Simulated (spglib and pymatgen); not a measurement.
An unreduced description of a crystal follows.

```cif
data_Ni8Si2Sm2
_chemical_formula_sum 'Ni8 Si2 Sm2'
_space_group_name_H-M_alt 'P 1'
_space_group_IT_number 1
_cell_length_a 6.20592
_cell_length_b 6.20592
_cell_length_c 6.20592
_cell_angle_alpha 82.342
_cell_angle_beta 48.441
_cell_angle_gamma 101.732
loop_
_space_group_symop_operation_xyz
  'x, y, z'
loop_
_atom_site_label
_atom_site_type_symbol
_atom_site_fract_x
_atom_site_fract_y
_atom_site_fract_z
_atom_site_occupancy
Ni1 Ni 0.29361 0.89414 0.60066 1
Ni2 Ni 0.29361 0.73607 0.25873 1
Ni3 Ni 0.79361 0.23607 0.25873 1
Ni4 Ni 0.79361 0.07800 0.91680 1
Ni5 Ni 0.79361 0.73607 0.75873 1
Ni6 Ni 0.79361 0.39414 0.60066 1
Ni7 Ni 0.29361 0.57800 0.91680 1
Ni8 Ni 0.29361 0.23607 0.75873 1
Si1 Si 0.54361 0.98607 0.75873 1
Si2 Si 0.04361 0.48607 0.75873 1
Sm1 Sm 0.79361 0.73607 0.25873 1
Sm2 Sm 0.29361 0.23607 0.25873 1
```

Q: Reduce this cell to its standard setting and name the space group.

A: Orthorhombic, point group mmm, Pearson symbol oS12; the primitive cell holds 6 atoms. Sites, in one of the equivalent choices of origin:

Space group Cmmm (No. 65); a = 5.0919 Å, b = 8.1708 Å, c = 3.9168 Å, α = 90.00°, β = 90.00°, γ = 90.00°

| atom | site | symmetry | x | y | z |
|---|---|---|---|---|---|
| Sm | 2a | mmm | 0.0000 | 0.0000 | 0.0000 |
| Si | 2c | mmm | 0.0000 | 0.5000 | 0.5000 |
| Ni | 4i | m2m | 0.0000 | 0.3419 | 0.0000 |
| Ni | 4f | ..2/m | 0.2500 | 0.2500 | 0.5000 |

Coordinates from mp-1070955 of the Materials Project (computed, not measured). By spglib and pymatgen, symprec 0.01 Å.
